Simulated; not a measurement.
BN (monolayer of hexagonal BN), cut as armchair ribbon, 1.13 nm wide, H-ended edges; geometry relaxed with PBE. The relaxation kept the symmetry of its start, so a lower minimum of less symmetry isn't excluded. With PBE the gap on the k-mesh of the run is 4.54 eV. k-points: Γ-centred 1×1×6 mesh; occupations: Fermi-Dirac, 0.020 eV; spin polarisation not allowed. Scalar-relativistic, no spin-orbit coupling.

**Question.** What gap does HSE06 give on the same geometry and mesh?

**Answer.** 5.89 eV, wider by 1.34 eV.
